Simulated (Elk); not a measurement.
A self-consistent single point of NaF (I4mm, 2 atoms in the cell) with Elk.

Method of the run: Elk 10.2.4 with PBE, all-electron FP-LAPW, Elk's shipped species files, default APW+lo basis.

```
NaF
1.0
    0.00000     2.32194     2.32194
    2.32194     0.00000     2.32194
    2.32194     2.32194     0.00000
Na F
1 1
Direct
  0.01077   0.01077   0.98923
  0.50000   0.50000   0.50000
```

Reference input (self-consistent single point, DFT, PBE, all-electron FP-LAPW, Elk's shipped species files, default APW+lo basis): xctype = 20; swidth = 0.000367493 Ha; ngridk = 3 3 3; rmtscf = 0.96; maxscl = 100. This run's input differs from it in these lines:

```diff
@@ -5,2 +5,5 @@
   20
+
+lmaxo
+  3
```

Output, abridged:

```
│ Self-consistent loop started │
│ Loop number : 1 │
 total energy                :     -265.821426402
│ Loop number : 2 │
 total energy                :     -265.755988767
RMS change in Kohn-Sham potential (target) :    1.962733850     (  0.1000000000E-05)
Absolute change in total energy (target)   :   0.6543763417E-01 (  0.1000000000E-03)
│ Loop number : 3 │
 total energy                :     -265.561284892
RMS change in Kohn-Sham potential (target) :    1.826098212     (  0.1000000000E-05)
Absolute change in total energy (target)   :   0.2110632836     (  0.1000000000E-03)
│ Loop number : 4 │
   [... lines left out ...]
Absolute change in total energy (target)   :   0.6331862862     (  0.1000000000E-03)
│ Loop number : 98 │
 total energy                :     -262.495830389
RMS change in Kohn-Sham potential (target) :   0.2464042932E-02 (  0.1000000000E-05)
Absolute change in total energy (target)   :   0.1877889227     (  0.1000000000E-03)
│ Loop number : 99 │
 total energy                :     -262.499213862
RMS change in Kohn-Sham potential (target) :   0.1408708549E-02 (  0.1000000000E-05)
Absolute change in total energy (target)   :   0.5033070384E-01 (  0.1000000000E-03)
│ Loop number : 100 │
Reached self-consistent loops maximum

Energies :
 Fermi                       :    -0.978321146135E-01
 total energy                :     -262.497798492

Density of states at Fermi energy :   0.2720855474E-06
 (states/Hartree/unit cell)

Estimated indirect band gap :   0.2352479443
 from k-point      1 to k-point      1
Estimated direct band gap   :   0.2352479443
 at k-point      1

Charges :
 core                        :    4.000000000
 valence                     :    16.00000000
 interstitial                :    1.035475235
 muffin-tins (core leakage)
  species :    1 (Na)
   atom    1                 :    10.03189157     (  0.6661338148E-15)
  species :    2 (F)
   atom    1                 :    8.932633194     (  0.4066236237E-10)
 total in muffin-tins        :    18.96452477
 total calculated charge     :    20.02468899
 total charge                :    20.00000000
 error                       :   0.2468899007E-01

│ Self-consistent loop stopped │
```

The run ended unconverged after 100 iterations. 

The starting cell has typed, rounded lattice constants, without a prior relaxation at this level. Its lattice was rescaled by up to half a per cent. One atom was moved a little off its site on purpose. Values depend on the basis (sphere radii, cutoffs, local orbitals), which need not be converged.
